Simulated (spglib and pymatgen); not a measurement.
## LaSe2: one structure

LaSe2: tetragonal, a = 4.2250 Å, b = 4.2250 Å, c = 8.6949 Å, α = 90.00°, β = 90.00°, γ = 90.00°.

Problem. Give the spacings of the planes (-1 2 3) and (3 3 -1) and the angle between them.

Solution. d(-1 2 3) = 1.583 Å, d(3 3 -1) = 0.989 Å, angle between normals 78.4°; both lie in the zone [-11 8 -9].

Problem. Compute d for (1 -1 0) and (123) and their interplanar angle.

Solution. d(1 -1 0) = 2.988 Å, d(123) = 1.583 Å, angle between normals 105.4°; both lie in the zone [-1 -1 1].

Problem. Give the spacings of the planes (122) and (-1 -1 3) and the angle between them.

Solution. d(122) = 1.733 Å, d(-1 -1 3) = 2.080 Å, angle between normals 108.6°; both lie in the zone [8 -5 1].

Structure: Materials Project mp-1019091, relaxed with DFT. By spglib and pymatgen, symprec 0.01 Å.
